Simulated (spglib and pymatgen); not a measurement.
MnNbP: one structure

```
CELL_PARAMETERS angstrom
      6.25954     0.00000     0.00000
      0.00000     3.50960     0.00000
      0.00000     0.00000     7.50183
ATOMIC_POSITIONS crystal
  Mn 0.85815 0.75000 0.44153
  Mn 0.14185 0.25000 0.55847
  Mn 0.64185 0.25000 0.94153
  Mn 0.35815 0.75000 0.05847
  Nb 0.53442 0.25000 0.33136
  Nb 0.46558 0.75000 0.66864
  Nb 0.96558 0.75000 0.83136
  Nb 0.03442 0.25000 0.16864
  P  0.26908 0.25000 0.86530
  P  0.73092 0.75000 0.13470
  P  0.23092 0.75000 0.36530
  P  0.76908 0.25000 0.63470
```

Question: Compute the reciprocal basis b1, b2, b3 (a_i·b_j = 2π δ_ij).

Answer: rows in 1/Å:
```
1.0038  0.0000  0.0000
0.0000  1.7903  0.0000
0.0000  0.0000  0.8376
```

Zone volume 1.505 Å⁻³.

Question: How many irreducible k-points remain of a Γ-centred 6×10×6 mesh, with time reversal?

Answer: 96 of 360.

Coordinates from mp-20335 of the Materials Project (computed, not measured). Analysis: spglib and pymatgen, 0.01 Å.
